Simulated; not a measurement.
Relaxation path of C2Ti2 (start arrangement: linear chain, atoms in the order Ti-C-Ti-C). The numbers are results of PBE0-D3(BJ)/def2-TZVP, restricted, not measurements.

```xyz
4

Ti     0.0000     0.0000    -3.5321
C      0.0000     0.0000    -1.1774
Ti     0.0000     0.0000     1.1774
C      0.0000     0.0000     3.5321
```
Charge 0, spin multiplicity 1.

Energy above the end point at the optimiser's evaluations (trial steps that it rejected included):

```
evaluation | kcal/mol
        1 | ############################## 266.32
        4 | ################### 169.32
        6 | ############## 128.02
        9 | ############## 126.56
       12 | ############# 113.16
       14 | ########### 97.74
       17 | ########## 90.55
       19 | ######## 69.61
       22 | #### 31.91
       25 |  0.32
       27 |  0.02
       30 |  0.00
```

Distances along the way (Å):

| evaluation | Ti1–Ti3 | C2–C4 |
|---|---|---|
| 1 | 4.71 | 4.71 |
| 6 | 3.94 | 3.92 |
| 12 | 3.60 | 3.27 |
| 18 | 2.67 | 2.05 |
| 24 | 2.34 | 1.26 |
| 30 | 2.18 | 1.29 |

Outcome: the atoms rearrange to a network that is planar, 5 bonds (1 C with 2 neighbours, 1 C with 3 neighbours, 1 Ti with 2 neighbours, 1 Ti with 3 neighbours); minimum (Cs). The run left the line of its start without a push: numerical noise or an electronic solution of lower symmetry bent it. The multiplicity was held at 1; other spin states were not compared, and one may lie lower.
